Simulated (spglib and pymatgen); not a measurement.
## Gd2Zn17: a form to analyse

Space group R-3m, hexagonal axes (No. 166); a = b = 8.8935 Å, c = 12.9872 Å, α = β = 90.00°, γ = 120.00°

| atom | site | symmetry | x | y | z |
|---|---|---|---|---|---|
| Gd | 6c | 3m | 0.0000 | 0.0000 | 0.3363 |
| Zn | 18h | .m | 0.0075 | 0.5038 | 0.1538 |
| Zn | 18f | .2 | 0.0000 | 0.2938 | 0.0000 |
| Zn | 9d | .2/m | 0.5000 | 0.5000 | 0.5000 |
| Zn | 6c | 3m | 0.0000 | 0.0000 | 0.0992 |

List the strongest reflections for Cu Kα radiation (λ = 1.54184 Å).

Simulated powder pattern, Cu Kα, λ = 1.54184 Å (kinematic, ideal powder, no thermal factors, no anomalous dispersion; the 30 strongest lines at most, above 1 %, up to 2θ = 90°):

| 2θ (°) | d (Å) | I/Imax (%) | hkl |
|---|---|---|---|
| 28.78 | 3.102 | 28 | (1 1 -2 3) |
| 29.86 | 2.992 | 5.4 | (1 0 -1 4) |
| 33.74 | 2.656 | 9.9 | (1 2 -3 2) |
| 34.95 | 2.567 | 39 | (3 0 -3 0) |
| 36.19 | 2.482 | 25 | (0 2 -2 4) |
| 40.58 | 2.223 | 62 | (2 2 -4 0) |
| 40.87 | 2.208 | 100 | (0 3 -3 3)+(3 0 -3 3) |
| 41.67 | 2.167 | 15 | (2 1 -3 4) |
| 41.73 | 2.165 | 33 | (0006) |
| 41.96 | 2.153 | 19 | (2 0 -2 5) |
| 45.88 | 1.978 | 29 | (2 2 -4 3) |
| 46.88 | 1.938 | 5.9 | (1 2 -3 5) |
| 52.25 | 1.751 | 4.6 | (3 2 -5 1) |
| 55.53 | 1.655 | 7.0 | (3 0 -3 6)+(0 3 -3 6) |
| 58.95 | 1.567 | 13 | (4 1 -5 3)+(1 4 -5 3) |
| 59.04 | 1.565 | 5.4 | (2 1 -3 7) |
| 59.57 | 1.552 | 6.5 | (3 2 -5 4) |
| 59.61 | 1.551 | 17 | (2 2 -4 6) |
| 63.70 | 1.461 | 6.8 | (2 3 -5 5) |
| 66.70 | 1.402 | 16 | (3 3 -6 3) |
| 68.34 | 1.373 | 4.8 | (1 1 -2 9) |
| 70.96 | 1.328 | 5.1 | (2 4 -6 4) |
| 73.82 | 1.284 | 18 | (6 0 -6 0) |
| 74.10 | 1.280 | 5.3 | (3 2 -5 7) |
| 74.77 | 1.270 | 5.2 | (4 2 -6 5) |
| 75.59 | 1.258 | 20 | (0 3 -3 9)+(3 0 -3 9) |
| 81.08 | 1.186 | 4.9 | (2 5 -7 3)+(5 2 -7 3) |
| 87.81 | 1.112 | 9.5 | (4 4 -8 0) |
| 88.57 | 1.104 | 13 | (0 6 -6 6)+(6 0 -6 6) |
| 89.52 | 1.095 | 7.0 | (4 1 -5 9)+(1 4 -5 9) |

Structure: Materials Project mp-542437, relaxed with DFT. (spglib and pymatgen; tolerance 0.01 Å.)
